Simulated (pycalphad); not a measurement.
CALPHAD calculation (pycalphad, COST 507 light-alloy database (1999)), 1 atm. The data set is of 1999 and partly superseded. Not assessed as a whole: an extrapolation from subsystems, which can miss ternary compounds. Phase fractions are per mole of atoms.

### Question
Give the equilibrium state of Mg-2.377Cr-18.23Cu (wt.%) at 477 °C.

### Answer
```
T = 750.00 K, P = 101325 Pa, N = 1 mol of atoms
G = -32925 J/mol, H = 10071 J/mol, S = 57.33 J/(mol K)  (SER reference)
chemical potentials (J/mol): Mg -30833, Cr -23719, Cu -58212
phase             fraction      x(Mg)      x(Cr)      x(Cu)
HCP_A3              0.7492     0.9995   3.26e-05    0.00044
CUMG2               0.2381     0.6667       none     0.3333
BCC_A2              0.0127   5.19e-05     0.9999      1e-14
```

### Question
Give the equilibrium state of Mg-2.377Cr-18.23Cu (wt.%) at 877 °C.

### Answer
liquid, fraction 0.987, with 0.01 Cr, 18.7 Cu wt.%; bcc, fraction 0.013, with >99.99 Cr, <0.01 Cu wt.%.

Database names, with the compositions (at.%) that they take in these runs: CUMG2: Mg 67 Cu 33. BCC_A2 is bcc; HCP_A3 is hcp. An entry "none" or "no" means that the model of the phase leaves that element out.
